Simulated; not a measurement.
## How fast states decay through BNO4

A new crystal, BNO4: structure, gap and complex bands. It is built by putting N for As in the BAsO4 structure of space group I-4, with the volume rescaled by atomic radii. The parent structure comes from the Materials Project.

Program: an electronic-structure code. Level of theory: r2SCAN DFT, plane waves, PAW files, in the first sound run; inputs show where later runs differ. Results are calculated unless marked as measured.

Report form: the programs' logs are mostly left out.

The structure was built from a prototype and need not be the compound's stable phase.

**1. The starting structure**

Symmetry: I-4, No. 82, tetragonal system. Conventional cell: a = 4.177 Å, b = 4.177 Å, c = 6.334 Å, α = 90.00°, β = 90.00°, γ = 90.00°. B has 4 O at 1.37 Å nearest. Nearest to N lie 4 O at 1.57 Å. Nearest to O lie 1 B at 1.37 Å and 1 N at 1.57 Å. It derives from BAsO4. N for As in the BAsO4 structure of space group I-4. Farther neighbours and most contacts between anions are not listed.

**2. Relaxing the new crystal**

The substituted atoms don't fit the parent's cell, so cell and atoms relax together. A small smearing keeps the run stable in case the gap closes on the way.

Input file input.yaml:

```yaml
crystal:
  lattice:
    - [-2.0885063304, 2.0885063304, 3.1671906064]
    - [2.0885063304, -2.0885063304, 3.1671906064]
    - [2.0885063304, 2.0885063304, -3.1671906064]
  atoms:
    - { symbol: B, position: [0.25, 0.75, 0.5] }
    - { symbol: "N", position: [0.0, 0.0, 0.0] }
    - { symbol: O, position: [0.14392095, 0.02663989, 0.43559105] }
    - { symbol: O, position: [0.2916701, 0.85607905, 0.88271894] }
    - { symbol: O, position: [0.59104884, 0.7083299, 0.56440895] }
    - { symbol: O, position: [0.97336011, 0.40895116, 0.11728106] }
kpoints:
  mp_grid: { grid: [8, 8, 8] }
scf:
  occupations: { method: gaussian, width: 0.03 }
hamiltonian:
  xc: r2scan
output:
  forces: true
  stress: true
relax:
  f_tol: 0.02
  max_steps: 60
  cell: {}
```

Command:

```
$ dft run input.yaml --threads 2 --pin off --max-ram 4096MiB --backend cpu --events-out ev --progress --plain --runs-dir out
```

Run time: 79 s. Hardware: 2 threads of Arm Neoverse V2, shared host; peak memory 0.56 GiB; 2.6 min of CPU time.

Step by step:

| step | energy less that of the first step (eV) | largest force component (eV/Å) | pressure (GPa) | volume (Å³) |
| --- | --- | --- | --- | --- |
| 1 | 0.0000 | 5.9044 | -1.94 | 55.26 |
| 2 | -2.0511 | 3.5255 | -6.26 | 49.75 |
| 3 | -2.7750 | 1.4694 | 19.42 | 44.97 |
| 4 | -3.0399 | 0.1728 | 0.95 | 47.76 |
| 5 | -3.0425 | 0.0605 | 0.42 | 47.93 |
| 6 | -3.0432 | 0.0104 | 0.05 | 47.92 |
| 7 | -3.0432 | 0.0015 | 0.00 | 47.96 |
| 8* | -3.0355 | 0.0036 | 0.09 | 47.96 |
| 9 | -3.0355 | 0.0001 | 0.00 | 47.98 |
| 10* | -3.0356 | 0.0001 | 0.00 | 47.98 |

Relaxation steps marked * repeat the geometry before them on a plane-wave basis chosen anew for their cell, so energy and pressure can jump there.

The run keeps the 4 symmetry operations that it works with, so distortions that break them were not tested.

| conventional cell, symmetrised | before | after | change |
| --- | --- | --- | --- |
| a (Å) | 4.177 | 3.998 | -4.3 % |
| b (Å) | 4.177 | 3.998 | -4.3 % |
| c (Å) | 6.334 | 6.004 | -5.2 % |
| volume (Å³/atom) | 9.21 | 8.00 | -13.2 % |

The atoms that moved most (Å, as changes of fractional coordinates times the final cell):

| atom | dx | dy | dz | length |
| --- | --- | --- | --- | --- |
| O3 | 0.045 | -0.176 | 0.047 | 0.188 |
| O5 | -0.045 | 0.176 | 0.047 | 0.188 |
| O6 | -0.176 | -0.045 | -0.047 | 0.188 |
| O4 | 0.176 | 0.045 | -0.047 | 0.188 |

Final coordinates:

```cif
data_structure
_symmetry_space_group_name_H-M 'P 1'
_symmetry_Int_Tables_number 1
_cell_length_a 4.1234
_cell_length_b 4.1234
_cell_length_c 4.1234
_cell_angle_alpha 122.007
_cell_angle_beta 122.007
_cell_angle_gamma 86.558
_cell_volume 47.98
loop_
_atom_site_label
_atom_site_type_symbol
_atom_site_fract_x
_atom_site_fract_y
_atom_site_fract_z
_atom_site_occupancy
B1 B 0.25000 0.75000 0.50000 1
N2 N 0.00000 0.00000 0.00000 1
O3 O 0.10756 0.04579 0.40282 1
O4 O 0.29526 0.89244 0.93823 1
O5 O 0.64297 0.70474 0.59718 1
O6 O 0.95421 0.35703 0.06177 1
```

This step gave:

* free energy: -2809.9189 eV
* Fermi energy: 7.800 eV
* pressure: 0.001672 GPa

The largest force component on a free atom ends at 1.1e-4 eV/Å.

**3. Band edges**

The energy window and the wavevectors of the next steps follow from the band edges, so these are searched first, off the mesh as well.

Input file input.yaml:

```yaml
crystal:
  lattice:
    - [-1.9988615982, 1.9988615982, 3.0019491203]
    - [1.9988615982, -1.9988615982, 3.0019491203]
    - [1.9988615982, 1.9988615982, -3.0019491203]
  atoms:
    - { symbol: B, position: [0.25, 0.75, 0.5] }
    - { symbol: "N", position: [0.0, 0.0, 0.0] }
    - { symbol: O, position: [0.1075590782, 0.0457916228, 0.4028184058] }
    - { symbol: O, position: [0.2952593276, 0.8924409218, 0.9382325447] }
    - { symbol: O, position: [0.6429732171, 0.7047406724, 0.5971815942] }
    - { symbol: O, position: [0.9542083772, 0.3570267829, 0.0617674553] }
kpoints:
  mp_grid: { grid: [8, 8, 8] }
  band_path: { path: [VBM, CBM], npoints: 30 }
scf:
  occupations: { method: fixed }
hamiltonian:
  xc: r2scan
output:
  eigenvalues: true
  write_potential: true
  write_density: true
  volumetric_format: npy
```

Wall time 20 s (2 threads); peak memory 0.48 GiB.

Numbers from this step:

- Fermi energy: 4.143 eV
- gap on the k-mesh: 7.314 eV
- gap on path: 7.292 eV, by band count; negative where bands overlap
- direct gap on path: 7.369 eV
- edge places on path: 0, 1.757 1/A along the path

The electronic bands at the labelled points (eV, zero at the Fermi level (highest filled level under fixed occupations); v1 is the highest filled band, c1 the lowest empty one):

| point | v4 | v3 | v2 | v1 | c1 | c2 |
| --- | --- | --- | --- | --- | --- | --- |
| VBM | -1.87 | -1.75 | -0.12 | 0.01 | 7.45 | 8.59 |
| halfway | -1.21 | -0.87 | -0.65 | -0.29 | 7.51 | 8.45 |
| CBM | -1.88 | -0.92 | -0.36 | -0.12 | 7.30 | 8.57 |

The searched edges give 7.29 eV, under the 7.31 eV of the mesh, which misses an edge.

**4. Complex bands**

This step: r2SCAN DFT, plane waves, PAW files; complex bands by layer matching along the plane's normal.

The same crystal is laid in a cell whose first two vectors span the (001) plane (indices of the standard conventional cell, whose axes can be ordered otherwise than in the bulk input). At fixed energy and wavevector in the plane the solver finds all kz, real and complex. A few wavevectors are listed, (0, 0), (0.3542, -0.0729) and (0.0156, -0.1719) in units of the plane's reciprocal vectors; the slowest state needn't be among them.

Input file input.yaml:

```yaml
crystal:
  lattice:
    - [3.997723196, 0.0, 0.0]
    - [0.0, 3.997723196, 0.0]
    - [1.998861598, 1.998861598, 3.00194912]
  atoms:
    - { symbol: B, position: [0.25, 0.75, 0.5] }
    - { symbol: "N", position: [0.0, 0.0, 0.0] }
    - { symbol: O, position: [0.2952593276, 0.3570267829, 0.7505322952] }
    - { symbol: O, position: [0.6429732171, 0.0457916228, 0.2494677048] }
    - { symbol: O, position: [0.9542083772, 0.8924409218, 0.7505322952] }
    - { symbol: O, position: [0.1075590782, 0.7047406724, 0.2494677047] }
kpoints:
  mp_grid: { grid: [8, 8, 8] }
scf:
  occupations: { method: fixed }
hamiltonian:
  xc: r2scan
output:
  eigenvalues: true
  transmission:
    leads: [[0, 0]]
    kpoints: [[0.0, 0.0], [0.3542, -0.0729], [0.0156, -0.1719]]
    e_range: [-1.0, 8.29]
    de: 0.19
```

It took 23 s on 2 threads; peak memory 0.58 GiB; 46 s of CPU time.

Numbers from this step:

```yaml
level_to_which_the_leads_are_filled: 3.657 eV from the Fermi level
decay_constant_at_the_filling_level_zone_centre: 0.5777 Å⁻¹
decay_constant_at_the_filling_level_slowest_listed_point: 0.5777 Å⁻¹
```

K parallel (0, 0); values up to 1.5 1/Å, a degenerate pair printed once or twice; energies at which all values exceed this have no row. Table of Im kz of the slowest decaying states by energy, zero at the highest filled level on the SCF mesh:

| energy (eV) | decay 1 (Å⁻¹) | decay 2 (Å⁻¹) | decay 3 (Å⁻¹) | decay 4 (Å⁻¹) |
| --- | --- | --- | --- | --- |
| -1.00 | 0.247 | 0.533 | 0.663 | - |
| -0.62 | 0.327 | 0.576 | 0.710 | - |
| -0.24 | 0.150 | 0.463 | 0.608 | 0.747 |
| -0.05 | 0.229 | 0.510 | 0.622 | 0.762 |
| 0.14 | 0.239 | 0.283 | 0.549 | 0.633 |
| 0.52 | 0.361 | 0.427 | 0.616 | 0.652 |
| 0.90 | 0.417 | 0.527 | 0.666 | 0.669 |
| 1.28 | 0.459 | 0.594 | 0.676 | 0.714 |
| 1.47 | 0.477 | 0.620 | 0.679 | 0.734 |
| 1.85 | 0.507 | 0.662 | 0.684 | 0.770 |
| 2.23 | 0.530 | 0.686 | 0.693 | 0.801 |
| 2.61 | 0.548 | 0.684 | 0.718 | 0.828 |
| 2.99 | 0.562 | 0.680 | 0.736 | 0.851 |
| 3.37 | 0.572 | 0.673 | 0.749 | 0.860 |
| 3.75 | 0.578 | 0.663 | 0.758 | 0.857 |
| 4.13 | 0.580 | 0.650 | 0.764 | 0.851 |
| 4.51 | 0.578 | 0.634 | 0.766 | 0.843 |
| 4.89 | 0.573 | 0.613 | 0.764 | 0.832 |
| 5.27 | 0.564 | 0.589 | 0.760 | 0.817 |
| 5.65 | 0.551 | 0.558 | 0.751 | 0.799 |
| 5.84 | 0.541 | 0.746 | 0.789 | 0.934 |
| 6.22 | 0.499 | 0.521 | 0.732 | 0.763 |
| 6.60 | 0.445 | 0.492 | 0.713 | 0.729 |
| 6.98 | 0.370 | 0.453 | 0.569 | 0.687 |
| 7.36 | 0.246 | 0.356 | 0.396 | 0.653 |
| 7.74 | 0.300 | 0.606 | 0.863 | 0.868 |
| 8.12 | 0.261 | 0.532 | 0.532 | 0.812 |

K parallel (0.3542, -0.0729); values up to 1.5 1/Å, a degenerate pair printed once or twice; energies at which all values exceed this have no row. Table of Im kz of the slowest decaying states by energy, zero at the highest filled level on the SCF mesh:

| energy (eV) | decay 1 (Å⁻¹) | decay 2 (Å⁻¹) | decay 3 (Å⁻¹) | decay 4 (Å⁻¹) |
| --- | --- | --- | --- | --- |
| -1.00 | 0.0265 | 0.290 | 0.368 | 0.600 |
| -0.62 | 0.131 | 0.286 | 0.376 | 0.661 |
| -0.05 | 0.227 | 0.259 | 0.520 | 0.687 |
| 0.33 | 0.452 | 0.510 | 0.604 | 0.713 |
| 0.90 | 0.576 | 0.656 | 0.705 | 0.750 |
| 1.28 | 0.629 | 0.701 | 0.755 | 0.770 |
| 1.66 | 0.671 | 0.726 | 0.784 | 0.796 |
| 2.23 | 0.720 | 0.744 | 0.793 | 0.832 |
| 2.61 | 0.745 | 0.748 | 0.794 | 0.844 |
| 3.18 | 0.746 | 0.773 | 0.789 | 0.859 |
| 3.56 | 0.740 | 0.781 | 0.787 | 0.865 |
| 3.94 | 0.729 | 0.770 | 0.797 | 0.869 |
| 4.51 | 0.705 | 0.748 | 0.804 | 0.870 |
| 4.89 | 0.683 | 0.729 | 0.803 | 0.867 |
| 5.46 | 0.638 | 0.692 | 0.794 | 0.855 |
| 5.84 | 0.598 | 0.661 | 0.782 | 0.842 |
| 6.22 | 0.544 | 0.623 | 0.764 | 0.822 |
| 6.79 | 0.417 | 0.548 | 0.723 | 0.775 |
| 7.17 | 0.236 | 0.477 | 0.682 | 0.722 |
| 7.74 | 0.290 | 0.444 | 0.564 | 0.728 |
| 8.12 | 0.438 | 0.596 | 0.675 | 0.861 |

K parallel (0.0156, -0.1719); values up to 1.5 1/Å, a degenerate pair printed once or twice; energies at which all values exceed this have no row. The Im kz of the slowest decaying states by energy, zero at the highest filled level on the SCF mesh:

| energy (eV) | decay 1 (Å⁻¹) | decay 2 (Å⁻¹) | decay 3 (Å⁻¹) | decay 4 (Å⁻¹) |
| --- | --- | --- | --- | --- |
| -1.00 | 0.112 | 0.379 | 0.601 | 0.612 |
| -0.62 | 0.125 | 0.194 | 0.455 | 0.613 |
| -0.05 | 0.216 | 0.381 | 0.566 | 0.657 |
| 0.33 | 0.359 | 0.468 | 0.502 | 0.623 |
| 0.90 | 0.541 | 0.558 | 0.646 | 0.687 |
| 1.28 | 0.603 | 0.608 | 0.695 | 0.709 |
| 1.66 | 0.640 | 0.655 | 0.719 | 0.730 |
| 2.23 | 0.684 | 0.700 | 0.724 | 0.767 |
| 2.61 | 0.709 | 0.718 | 0.723 | 0.786 |
| 3.18 | 0.715 | 0.733 | 0.738 | 0.806 |
| 3.56 | 0.705 | 0.736 | 0.754 | 0.814 |
| 3.94 | 0.693 | 0.734 | 0.766 | 0.820 |
| 4.51 | 0.668 | 0.722 | 0.778 | 0.822 |
| 4.89 | 0.648 | 0.707 | 0.782 | 0.820 |
| 5.46 | 0.610 | 0.672 | 0.782 | 0.811 |
| 5.84 | 0.577 | 0.638 | 0.776 | 0.801 |
| 6.22 | 0.538 | 0.591 | 0.765 | 0.787 |
| 6.79 | 0.456 | 0.478 | 0.736 | 0.757 |
| 7.17 | 0.338 | 0.374 | 0.704 | 0.728 |
| 7.74 | 0.614 | 0.660 | 0.766 | 0.789 |
| 8.12 | 0.170 | 0.341 | 0.576 | 0.621 |

At the listed wavevectors the last open channel is at -0.05 eV and the next at +7.36 eV on the grid. At +3.75 eV, the grid energy nearest the filling level (the middle of the gap on the SCF mesh), the slowest state at the listed wavevectors decays with κ = 0.578 Å⁻¹, its amplitude falling by e over 1.7 Å. Through 1 nm of this crystal that state's transmission falls by exp(−2 × 0.578 Å⁻¹ × 10 Å) = 9.6e-6.

**5. Decay over the two-dimensional zone**

The listed points could miss the slowest state, so one energy near mid-gap is solved on a mesh of 12×12.

Changes to input.yaml since step 4:

```diff
@@ -20,6 +20,2 @@
   eigenvalues: true
-  transmission:
-    leads: [[0, 0]]
-    kpoints: [[0.0, 0.0], [0.3542, -0.0729], [0.0156, -0.1719]]
-    e_range: [-1.0, 8.29]
-    de: 0.19
+  transmission: { leads: [[0, 0]], kmesh: [12, 12], e_range: [3.65, 3.66], de: 0.05 }
```

Wall time 38 s (2 threads); peak memory 0.55 GiB.

Numbers from this step:

| Item | Value |
| --- | --- |
| least decay constant on the mesh | 0.5765 Å⁻¹ |

Slowest decay constant (1/Å; 0 where a channel is open) over k1 and k2. At 3.6500 eV from the Fermi level.

Ten even steps from '0' (0.577) to '9' (0.880):
```
976666557777
875556556556
875455455456
876544344556
655543134566
655431013455
666543134555
865544344567
865455455457
865565565557
977775566667
998886668889
```
Columns: k1 (b1) from -0.5 to 0.417; rows upwards: k2 (b2) from -0.5 to 0.417.

The least value on the mesh is 0.577 Å⁻¹ at +3.65 eV. At that energy the listed points give about 0.576 Å⁻¹ by interpolation, so the mesh holds no clearly slower state.

**6. Band edges at another level, cutoff 420 eV**

This step: PBE DFT, plane waves, PAW files.

The edges again with PBE, at the same atoms. Against that run the cutoff is 420 eV against 500.

Input file input.yaml:

```yaml
crystal:
  lattice:
    - [-1.9988615982, 1.9988615982, 3.0019491203]
    - [1.9988615982, -1.9988615982, 3.0019491203]
    - [1.9988615982, 1.9988615982, -3.0019491203]
  atoms:
    - { symbol: B, position: [0.25, 0.75, 0.5] }
    - { symbol: "N", position: [0.0, 0.0, 0.0] }
    - { symbol: O, position: [0.1075590782, 0.0457916228, 0.4028184058] }
    - { symbol: O, position: [0.2952593276, 0.8924409218, 0.9382325447] }
    - { symbol: O, position: [0.6429732171, 0.7047406724, 0.5971815942] }
    - { symbol: O, position: [0.9542083772, 0.3570267829, 0.0617674553] }
kpoints:
  mp_grid: { grid: [8, 8, 8] }
  band_path: { path: [VBM, CBM], npoints: 30 }
scf:
  occupations: { method: fixed }
hamiltonian:
  xc: pbe
output:
  eigenvalues: true
```

Elapsed: 9.2 s, on 2 threads; peak memory 0.35 GiB; 18 s of CPU time.

Numbers from this step:

```
free energy         : -2803.8263 eV
Fermi energy        : 4.679 eV
gap on the k-mesh   : 6.626 eV
gap on path         : 6.602 eV, by band count; negative where bands overlap
direct gap on path  : 6.700 eV
edge places on path : 0, 1.736 1/A along the path
```

The electronic bands at the labelled points (eV, zero at the Fermi level (highest filled level under fixed occupations); v1 is the highest filled band, c1 the lowest empty one):

| point | v4 | v3 | v2 | v1 | c1 | c2 |
| --- | --- | --- | --- | --- | --- | --- |
| VBM | -1.89 | -1.77 | -0.11 | 0.01 | 6.80 | 7.76 |
| halfway | -1.26 | -0.84 | -0.68 | -0.29 | 6.80 | 7.68 |
| CBM | -1.90 | -0.89 | -0.38 | -0.14 | 6.61 | 7.72 |

The searched edges give 6.60 eV, under the 6.63 eV of the mesh, which misses an edge.

For the gap on path, step 3 gave 7.29 eV; this run, with PBE and cutoff 420 eV, gives 6.60 eV.

**7. Complex bands at another level, cutoff 420 eV**

This step: PBE DFT, plane waves, PAW files; complex bands by layer matching along the plane's normal.

The complex bands at that level, over its own gap, at (0, 0) and (0.375, -0.0625).

Input file input.yaml:

```yaml
crystal:
  lattice:
    - [3.997723196, 0.0, 0.0]
    - [0.0, 3.997723196, 0.0]
    - [1.998861598, 1.998861598, 3.00194912]
  atoms:
    - { symbol: B, position: [0.25, 0.75, 0.5] }
    - { symbol: "N", position: [0.0, 0.0, 0.0] }
    - { symbol: O, position: [0.2952593276, 0.3570267829, 0.7505322952] }
    - { symbol: O, position: [0.6429732171, 0.0457916228, 0.2494677048] }
    - { symbol: O, position: [0.9542083772, 0.8924409218, 0.7505322952] }
    - { symbol: O, position: [0.1075590782, 0.7047406724, 0.2494677047] }
kpoints:
  mp_grid: { grid: [8, 8, 8] }
scf:
  occupations: { method: fixed }
hamiltonian:
  xc: pbe
output:
  eigenvalues: true
  transmission:
    leads: [[0, 0]]
    kpoints: [[0.0, 0.0], [0.375, -0.0625]]
    e_range: [-1.0, 7.6]
    de: 0.17
```

Elapsed: 13 s, on 2 threads; peak memory 0.39 GiB; 19 s of CPU time.

Numbers from this step:

| Item | Value |
| --- | --- |
| free energy | -2803.8262 eV |
| level to which the leads are filled | 3.313 eV from the Fermi level |
| decay constant at the filling level, zone centre | 0.5637 Å⁻¹ |
| decay constant at the filling level, slowest listed point | 0.5637 Å⁻¹ |

K parallel (0, 0); values up to 1.5 1/Å, a degenerate pair printed once or twice; energies at which all values exceed this have no row. Im kz of the slowest decaying states against energy, zero at the highest filled level on the SCF mesh:

| energy (eV) | decay 1 (Å⁻¹) | decay 2 (Å⁻¹) | decay 3 (Å⁻¹) | decay 4 (Å⁻¹) |
| --- | --- | --- | --- | --- |
| -1.000 | 0.247 | 0.247 | 0.519 | 0.661 |
| -0.490 | 0.419 | 0.574 | 0.722 | - |
| 0.020 | 0.0963 | 0.0964 | 0.270 | 0.546 |
| 0.530 | 0.375 | 0.427 | 0.427 | 0.633 |
| 1.040 | 0.442 | 0.550 | 0.550 | 0.652 |
| 1.550 | 0.490 | 0.624 | 0.660 | 0.752 |
| 2.060 | 0.523 | 0.662 | 0.672 | 0.794 |
| 2.570 | 0.546 | 0.658 | 0.705 | 0.829 |
| 3.080 | 0.561 | 0.648 | 0.727 | 0.727 |
| 3.420 | 0.566 | 0.637 | 0.736 | 0.736 |
| 3.930 | 0.568 | 0.616 | 0.744 | 0.837 |
| 4.440 | 0.562 | 0.586 | 0.744 | 0.822 |
| 4.950 | 0.547 | 0.737 | 0.801 | 0.907 |
| 5.460 | 0.492 | 0.524 | 0.722 | 0.772 |
| 5.970 | 0.413 | 0.487 | 0.697 | 0.697 |
| 6.480 | 0.278 | 0.430 | 0.539 | 0.659 |
| 6.990 | 0.326 | 0.596 | 0.822 | 0.822 |
| 7.500 | 0.285 | 0.472 | 0.726 | 0.873 |

K parallel (0.375, -0.0625); values up to 1.5 1/Å, a degenerate pair printed once or twice; energies at which all values exceed this have no row. The Im kz of the slowest decaying states by energy, zero at the highest filled level on the SCF mesh:

| energy (eV) | decay 1 (Å⁻¹) | decay 2 (Å⁻¹) | decay 3 (Å⁻¹) | decay 4 (Å⁻¹) |
| --- | --- | --- | --- | --- |
| -1.00 | 0.327 | 0.360 | 0.600 | 0.629 |
| -0.66 | 0.155 | 0.259 | 0.408 | 0.653 |
| -0.15 | 0.508 | 0.706 | 0.711 | - |
| 0.02 | 0.298 | 0.375 | 0.543 | 0.708 |
| 0.36 | 0.458 | 0.557 | 0.614 | 0.724 |
| 0.70 | 0.544 | 0.640 | 0.676 | 0.740 |
| 1.04 | 0.603 | 0.684 | 0.726 | 0.753 |
| 1.55 | 0.668 | 0.717 | 0.767 | 0.785 |
| 2.06 | 0.715 | 0.730 | 0.771 | 0.827 |
| 2.40 | 0.732 | 0.739 | 0.771 | 0.836 |
| 2.74 | 0.731 | 0.758 | 0.767 | 0.843 |
| 3.25 | 0.721 | 0.755 | 0.779 | 0.849 |
| 3.76 | 0.703 | 0.736 | 0.791 | 0.851 |
| 4.10 | 0.686 | 0.720 | 0.795 | 0.848 |
| 4.44 | 0.664 | 0.699 | 0.794 | 0.843 |
| 4.95 | 0.619 | 0.661 | 0.786 | 0.829 |
| 5.46 | 0.555 | 0.609 | 0.767 | 0.804 |
| 5.80 | 0.494 | 0.564 | 0.747 | 0.779 |
| 6.14 | 0.404 | 0.505 | 0.721 | 0.744 |
| 6.65 | 0.356 | 0.654 | 0.661 | 0.758 |
| 7.16 | 0.335 | 0.352 | 0.553 | 0.693 |
| 7.50 | 0.390 | 0.572 | 0.618 | 0.846 |

At the listed wavevectors the last open channel is at -0.15 eV and the next at +6.65 eV on the grid. At +3.25 eV, the grid energy nearest the filling level (the middle of the gap on the SCF mesh), the slowest state at the listed wavevectors decays with κ = 0.564 Å⁻¹, its amplitude falling by e over 1.8 Å; the first such run, plane (001), gave 0.578 Å⁻¹ over as many of its listed wavevectors.

**8. Outcome**

```json
{
 "band gap": "7.29 eV",
 "least decay constant at mid-gap, normal to (001)": "0.578 Å⁻¹",
 "least decay constant on a mesh, normal to (001)": "0.577 Å⁻¹",
 "least decay constant, PBE": "0.564 Å⁻¹"
}
```

**Reading.** With r2SCAN, the slowest decay at the wavevectors tried is κ = 0.578 Å⁻¹, normal to (001). Through such a film the transmission near mid-gap falls as exp(−2κd), a factor of ten every 2.0 Å. A free electron under a barrier of half the gap would need a mass of 0.35 mₑ to decay at this rate. With PBE the gap goes from 7.29 to 6.60 eV and the decay constant, over the first 2 listed wavevectors (which shift with the band edges), from 0.578 to 0.564 Å⁻¹. The compound is made up by substitution; its stability against other phases and against distortions of the cell's symmetry was not tested. r2SCAN still narrows gaps, if less than LDA and GGA do, so real decay constants are likely larger.

[Logs are printed without paths, hosts, clocks, repeated set-up lines and the standing remarks that a program may print on its own settings, such as how far it seeks lower states.]

[Hosts, paths, dates, database ids (printed as entryN), source tags and the programs' standing remarks are cut or masked in the printed files.]

[New means built here by substitution; the compound itself may be known and measured.]
